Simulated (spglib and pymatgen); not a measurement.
Space group R-3, hexagonal axes (No. 148); a = b = 9.6042 Å, c = 12.1201 Å, α = β = 90.00°, γ = 120.00°

```
atom  site  symmetry       x       y       z
----  ----  --------  ------  ------  ------
Eu      3a       -3.  0.0000  0.0000  0.0000
Mo     18f         1  0.0164  0.1693  0.4073
Se      6c        3.  0.0000  0.0000  0.2427
Se     18f         1  0.3725  0.3725  0.7500
```

Problem. Which tensor components does the point group allow?

Solution. 
| Property | Result |
|---|---|
| Point group | -3 |
| Centre of inversion | yes |
| Chiral (Sohncke) group | no |
| Spontaneous polarisation | forbidden |
| Dielectric tensor | 2 independent; non-zero ε11, ε22, ε33 |
| Piezoelectric tensor | all zero |
| Elastic tensor | 7 independent; non-zero C11, C12, C13, C14, C15, C22, C23, C24, C25, C33, C44, C46, C55, C56, C66 |

(Cartesian frame: a along x, b in the xy plane; Voigt indices.)

Coordinates from mp-1104114 of the Materials Project (computed, not measured). (spglib and pymatgen; tolerance 0.01 Å.)
